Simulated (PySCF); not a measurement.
Gas-phase reaction: 2 SiHF₂ + SiF₄ ⇌ 3 SiF₂ + 2 HF

Energies from PySCF, thermal terms from the rigid-rotor harmonic-oscillator model, ideal gas at 1 bar. † marks an energy on the PBE0/def2-TZVP geometry and frequencies; other levels use their own. CCSD(T) freezes the core. 6-31G* has spherical d functions here. Open shells (unrestricted): SiHF₂ (multiplicity 2); the rest are closed-shell singlets. B3LYP is the form with VWN-RPA correlation. SiHF₂: computed as isolated molecules; such fragments, hydroxides, amides, oligomers or adducts are transient or little studied in the gas. CCSD(T) isn't extrapolated to the basis-set limit.

B3LYP/6-31G* gives ΔH°(298 K) = 400 kJ.

Question: What do HF/def2-TZVP†, CCSD(T)/def2-TZVPP†, PBE/def2-SVP give?

Answer: HF/def2-TZVP†: 493 kJ; CCSD(T)/def2-TZVPP†: 348 kJ; PBE/def2-SVP: 339 kJ. For scale, ΔH°(298 K) is 400 kJ at this level, 320 kJ at ωB97M-V/def2-TZVP†, and runs from 299 to 496 kJ over the 20 levels computed († marks an energy on the PBE0/def2-TZVP geometry).
